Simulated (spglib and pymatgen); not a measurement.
This cell was written in a non-standard basis with a shifted origin.

```
Tl2CdSnTe4
1.0
    2.99779    -0.70166     6.43833
    3.99581    -1.28852    -5.77099
    5.18750     4.89748     0.18863
Cd Sn Te Tl
1 1 4 2
Direct
  0.68632   0.27149   0.91575
  0.18632   0.77149   0.91575
  0.12676   0.35143   0.91575
  0.76626   0.71193   0.91575
  0.60638   0.19155   0.55525
  0.24588   0.83105   0.27625
  0.18632   0.27149   0.41575
  0.68632   0.77149   0.41575
```

**Question.** What is the symmetry of this crystal? Give space group, standard cell and sites.

**Answer.** Tetragonal, point group -42m, Pearson symbol tI16; the primitive cell holds 8 atoms. Sites, in one of the equivalent choices of origin:

Space group I-42m (No. 121); a = 8.672 Å, b = 8.672 Å, c = 7.302 Å, α = 90.00°, β = 90.00°, γ = 90.00°

```tsv
atom	site	symmetry	x	y	z
Tl	4c	222.	0.0000	0.5000	0.0000
Cd	2b	-42m	0.0000	0.0000	0.5000
Sn	2a	-42m	0.0000	0.0000	0.0000
Te	8i	..m	0.1803	0.1803	0.2398
```

Coordinates from mp-570076 of the Materials Project (computed, not measured). Worked out with spglib and pymatgen to 0.01 Å.
